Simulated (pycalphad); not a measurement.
Source of the numbers: pycalphad with the COST 507 light-alloy database (1999); pressure 1 atm. These are 1990s assessments: newer ones move some temperatures and phases. Phase fractions are per mole of atoms.

Problem. Give the equilibrium state of Zn-72.07Sn (wt.%) at 475 K.

Solution. 
```
T = 475.00 K, P = 101325 Pa, N = 1 mol of atoms
G = -23693 J/mol, H = 10664 J/mol, S = 72.33 J/(mol K)  (SER reference)
chemical potentials (J/mol): Zn -20924, Sn -25641
phase             fraction      x(Zn)      x(Sn)
LIQUID              0.6825     0.1401     0.8599
HCP_ZN              0.3175     0.9995     0.0005
```

Problem. Give the equilibrium state of Zn-72.07Sn (wt.%) at 375 K.

Solution. BCT_A5, fraction 0.589, with 99.83 Sn wt.%; HCP_ZN, fraction 0.411, with 0.01 Sn wt.%.

HCP_ZN is hcp (Zn); BCT_A5 is bct (Sn).
